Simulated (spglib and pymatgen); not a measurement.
# Lu6MnBi2: one structure

A powder of Lu₆MnBi₂ is hexagonal.

Simulated powder pattern, Cu Kα, λ = 1.54184 Å (kinematic, ideal powder, no thermal factors, no anomalous dispersion; the 18 strongest lines at most, above 1 %, up to 2θ = 90°):

```tsv
2θ (°)	I/Imax (%)
20.62	7.5
30.45	100
33.13	51
34.14	52
38.89	29
40.22	31
41.94	23
51.99	11
55.15	27
58.52	18
61.13	7.8
62.09	20
65.24	20
69.53	10
71.03	5.8
75.73	6.8
76.90	8.1
86.89	5.5
```

Question: Index the lines and give the lattice centring and cell parameters.

Answer: Centring P, a = b = 8.0225 Å, c = 4.3078 Å, α = β = 90.00°, γ = 120.00°. Lines: 20.62° (0001), 30.45° (1 1 -2 1), 33.13° (2 0 -2 1), 34.14° (2 1 -3 0), 38.89° (3 0 -3 0), 40.22° (2 1 -3 1), 41.94° (0002), 51.99° (3 1 -4 1), 55.15° (2 1 -3 2), 58.52° (3 0 -3 2), 61.13° (4 1 -5 0), 62.09° (3 2 -5 1), 65.24° (4 1 -5 1), 69.53° (1 1 -2 3), 71.03° (2 0 -2 3), 75.73° (4 2 -6 1), 76.90° (4 1 -5 2), 86.89° (4 2 -6 2). The structure behind the pattern has space group P-62m (No. 189); the lines alone need not fix it.

The structure is the DFT-relaxed one (GGA, GGA+U or r2SCAN) of Materials Project entry mp-1206034. Analysis: spglib and pymatgen, 0.01 Å.
